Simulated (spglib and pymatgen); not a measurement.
# V₂B₂Ir: a form to analyse

```
CELL_PARAMETERS angstrom
      7.21260     0.00000     0.00000
      0.00000     9.29341     0.00000
      0.00000     0.00000     3.07242
ATOMIC_POSITIONS crystal
  V  0.81276 0.13304 0.50000
  V  0.18724 0.86696 0.50000
  V  0.31276 0.36696 0.00000
  V  0.68724 0.63304 0.00000
  V  0.57418 0.86085 0.50000
  V  0.42582 0.13915 0.50000
  V  0.07418 0.63915 0.00000
  V  0.92582 0.36085 0.00000
  B  0.11360 0.45999 0.50000
  B  0.88640 0.54001 0.50000
  B  0.61360 0.04001 0.00000
  B  0.38640 0.95999 0.00000
  B  0.12230 0.26861 0.50000
  B  0.87770 0.73139 0.50000
  B  0.62230 0.23139 0.00000
  B  0.37770 0.76861 0.00000
  Ir 0.62670 0.39565 0.50000
  Ir 0.37330 0.60435 0.50000
  Ir 0.12670 0.10435 0.00000
  Ir 0.87330 0.89565 0.00000
```

Task: Give it as an XYZ file.

Result: 
```xyz
20
Lattice="7.2126 0.0000 0.0000 0.0000 9.2934 0.0000 0.0000 0.0000 3.0724" Properties=species:S:1:pos:R:3 pbc="T T T"
V      5.8621     1.2364     1.5362
V      1.3505     8.0570     1.5362
V      2.2558     3.4103     0.0000
V      4.9568     5.8831     0.0000
V      4.1413     8.0002     1.5362
V      3.0713     1.2932     1.5362
V      0.5350     5.9399     0.0000
V      6.6776     3.3535     0.0000
B      0.8194     4.2749     1.5362
B      6.3932     5.0185     1.5362
B      4.4257     0.3718     0.0000
B      2.7869     8.9216     0.0000
B      0.8821     2.4963     1.5362
B      6.3305     6.7971     1.5362
B      4.4884     2.1504     0.0000
B      2.7242     7.1430     0.0000
Ir     4.5201     3.6769     1.5362
Ir     2.6925     5.6165     1.5362
Ir     0.9138     0.9698     0.0000
Ir     6.2988     8.3236     0.0000
```

The structure is the DFT-relaxed one (GGA, GGA+U or r2SCAN) of Materials Project entry mp-1189371. (spglib and pymatgen; tolerance 0.01 Å.)
